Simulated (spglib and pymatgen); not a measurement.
## LaMg in Pm-3m

```cif
data_LaMg
_chemical_formula_sum 'La1 Mg1'
_space_group_name_H-M_alt 'Pm-3m'
_space_group_IT_number 221
_space_group_name_Hall '-P 4 2 3'
_cell_length_a 3.97752
_cell_length_b 3.97752
_cell_length_c 3.97752
_cell_angle_alpha 90.000
_cell_angle_beta 90.000
_cell_angle_gamma 90.000
loop_
_atom_site_label
_atom_site_type_symbol
_atom_site_symmetry_multiplicity
_atom_site_Wyckoff_symbol
_atom_site_fract_x
_atom_site_fract_y
_atom_site_fract_z
_atom_site_occupancy
La1 La 1 b 0.50000 0.50000 0.50000 1
Mg1 Mg 1 a 0.00000 0.00000 0.00000 1
```

Problem. How many optical modes are there at Γ, of which symmetry, and which show in IR and Raman spectra?

Solution. Point group m-3m, 2 atoms in the primitive cell, 6 modes. Γ = 2T1u. Acoustic: T1u. IR active: T1u. Raman active: none. Silent: none. (Labels as in phonopy's character tables, standard setting.)

Structure: Materials Project mp-1104, relaxed with DFT. By spglib and pymatgen, symprec 0.01 Å.
